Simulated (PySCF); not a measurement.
Gas-phase reaction: GeHF3 + H2 = GeH3F + 2 F

Method: PySCF energies (xtb for GFN2) plus ideal-gas RRHO corrections (1 bar). † marks an energy on the PBE0/def2-TZVP geometry and frequencies; other levels use their own. 6-31G* has spherical d functions here. Open shells (unrestricted): F (multiplicity 2, electronic degeneracy 6); the rest are closed-shell singlets. GFN2 has no spin-polarisation term. Spin-orbit splitting is ignored; it lowers the true energy and changes the entropy of F. B3LYP is the form with VWN-RPA correlation. Ge: all electrons, no relativistic terms. GeHF3: computed as isolated molecules; such fragments, hydroxides, amides, oligomers or adducts are transient or little studied in the gas. The harmonic model lacks anharmonicity and excited electronic states, which grow with temperature; levels with a mode under 35 cm⁻¹ are left out.

ΔH° and ΔS° at 298 K: B3LYP/def2-TZVP† 796 kJ, 148 J/K; GFN2-xTB 732 kJ, 136 J/K; HF/6-31G* 528 kJ, 150 J/K; HF/def2-TZVP† 556 kJ, 148 J/K.

Question: With the heat capacities included, give log10 K (1 bar) at 800, 1000, 1200, 1800, 2500 K from B3LYP/def2-TZVP†, GFN2-xTB, HF/6-31G*, HF/def2-TZVP†.

Answer: 
| T (K) | B3LYP/def2-TZVP† | GFN2-xTB | HF/6-31G* | HF/def2-TZVP† |
|---|---|---|---|---|
| 800 | -44.4 | -40.9 | -26.8 | -28.7 |
| 1000 | -34.0 | -31.3 | -19.9 | -21.4 |
| 1200 | -27.1 | -25.0 | -15.3 | -16.6 |
| 1800 | -15.5 | -14.4 | -7.7 | -8.6 |
| 2500 | -9.0 | -8.4 | -3.3 | -4.0 |
